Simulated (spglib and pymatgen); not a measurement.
Space group P4₂/nmc, origin choice 1 (No. 137); a = b = 5.565 Å, c = 7.774 Å, α = β = γ = 90.00°

| atom | site | symmetry | x | y | z |
|---|---|---|---|---|---|
| Cs | 2b | -4m2 | 0.0000 | 0.0000 | 0.5000 |
| Ga | 2a | -4m2 | 0.0000 | 0.0000 | 0.0000 |
| H | 8g | .m. | 0.2334 | 0.0000 | 0.1178 |

Q: Expand the sites to the full conventional cell.

A: 12 atoms, in fractional coordinates:

| atom | x | y | z |
|---|---|---|---|
| Cs | 0.0000 | 0.0000 | 0.5000 |
| Cs | 0.5000 | 0.5000 | 0.0000 |
| Ga | 0.0000 | 0.0000 | 0.0000 |
| Ga | 0.5000 | 0.5000 | 0.5000 |
| H | 0.0000 | 0.2334 | 0.8822 |
| H | 0.0000 | 0.7666 | 0.8822 |
| H | 0.2334 | 0.0000 | 0.1178 |
| H | 0.2666 | 0.5000 | 0.3822 |
| H | 0.5000 | 0.2666 | 0.6178 |
| H | 0.5000 | 0.7334 | 0.6178 |
| H | 0.7334 | 0.5000 | 0.3822 |
| H | 0.7666 | 0.0000 | 0.1178 |

Structure: Materials Project mp-984550, relaxed with DFT. By spglib and pymatgen, symprec 0.01 Å.
